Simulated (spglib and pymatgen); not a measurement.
Eu8In3: one structure

Space group P-1 (No. 2); a = 9.927 Å, b = 9.980 Å, c = 10.075 Å, α = 99.13°, β = 101.19°, γ = 119.48°

```tsv
atom	site	symmetry	x	y	z
Eu	2i	1	0.0409	0.9394	0.3299
Eu	2i	1	0.0773	0.2290	0.1073
Eu	2i	1	0.4651	0.2989	0.3522
Eu	2i	1	0.7026	0.5000	0.1135
Eu	2i	1	0.1212	0.6007	0.3547
Eu	2i	1	0.3325	0.8793	0.1132
Eu	2i	1	0.4632	0.2942	0.7065
Eu	2i	1	0.7699	0.1550	0.2957
In	2i	1	0.1719	0.3369	0.5005
In	2i	1	0.3257	0.1623	0.9744
In	1c	-1	0.0000	0.5000	0.0000
In	1f	-1	0.5000	0.0000	0.5000
```

Q: Which reflections appear in the electron diffraction pattern down [111]?

A: one of each Friedel pair, out to 0.42 1/Å (kinematic intensities, thin crystal, no double diffraction; above 0.5 % of the strongest):

```
hkl      g (1/Å)  d (Å)  I (%)
-------  -------  -----  -----
2 -1 -1    0.212  4.726    0.6
1 -2 1     0.213  4.689    0.6
1 1 -2     0.242  4.130    2.3
2 0 -2     0.268  3.734    3.6
0 2 -2     0.270  3.710    1.2
3 -2 -1    0.314  3.183    8.4
2 -3 1     0.316  3.165    2.6
3 -1 -2    0.334  2.990    5.9
1 -3 2     0.337  2.965     10
3 -3 0     0.349  2.865    100
2 1 -3     0.367  2.722     17
1 2 -3     0.368  2.715     14
3 0 -3     0.402  2.490    4.1
0 3 -3     0.404  2.473     10
4 -2 -2    0.423  2.363    1.5
4 -3 -1    0.424  2.359    6.9
```

Structure: Materials Project mp-1192827, relaxed with DFT. Analysis: spglib and pymatgen, 0.01 Å.
